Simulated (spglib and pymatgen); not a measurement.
Rb$_{2}$Sn$_{2}$Hg$_{3}$S$_{8}$ structure problem

Rb2Sn2Hg3S8: monoclinic, a = 10.3356 Å, b = 6.7413 Å, c = 13.8185 Å, α = 90.00°, β = 97.67°, γ = 90.00°.

Task: Compute d for (-1 3 2) and (211) and their interplanar angle.

Result: d(-1 3 2) = 2.108 Å, d(211) = 3.800 Å, angle between normals 61.0°; both lie in the zone [1 5 -7].

Task: Compute d for (302) and (3 0 -1) and their interplanar angle.

Result: d(302) = 2.905 Å, d(3 0 -1) = 3.422 Å, angle between normals 39.2°; both lie in the zone [010].

Task: Give the spacings of the planes (3 2 -1) and (321) and the angle between them.

Result: d(3 2 -1) = 2.401 Å, d(321) = 2.326 Å, angle between normals 19.8°; both lie in the zone [2 -3 0].

The structure is the DFT-relaxed one (GGA, GGA+U or r2SCAN) of Materials Project entry mp-561434. Analysis: spglib and pymatgen, 0.01 Å.
